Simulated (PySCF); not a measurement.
Gas-phase reaction: 3 SiF2(OH)2 ⇌ 2 SiF3OH + SiH2 + 3 O + H2O

Computed with PySCF and rigid-rotor harmonic-oscillator thermochemistry at 1 bar. † marks an energy on the PBE0/def2-TZVP geometry and frequencies; other levels use their own. MP2 and CCSD(T) freeze the core. 6-31G* has spherical d functions here. Open shells (unrestricted): O (multiplicity 3); the rest are closed-shell singlets. Spin-orbit splitting is ignored; it lowers the true energy and changes the entropy of O. B3LYP is the form with VWN-RPA correlation. SiF2(OH)2, SiF3OH: computed as isolated molecules; such fragments, hydroxides, amides, oligomers or adducts are transient or little studied in the gas. MP2 isn't extrapolated to the basis-set limit. CCSD(T) isn't extrapolated to the basis-set limit.

| level | ΔH°(298 K), kJ |
|---|---|
| B3LYP/6-31G* | 1968 |
| CCSD(T)/def2-TZVPP† | [?] |
| HF/6-31G* | [?] |
| HF/def2-TZVP† | 1454 |
| MP2/def2-SVP† | [?] |
| PBE/def2-TZVP† | 2141 |

Task: Some entries are withheld; supply them.

Result: 
- CCSD(T)/def2-TZVPP†, ΔH°(298 K), kJ: 2045
- HF/6-31G*, ΔH°(298 K), kJ: 1348
- MP2/def2-SVP†, ΔH°(298 K), kJ: 2024
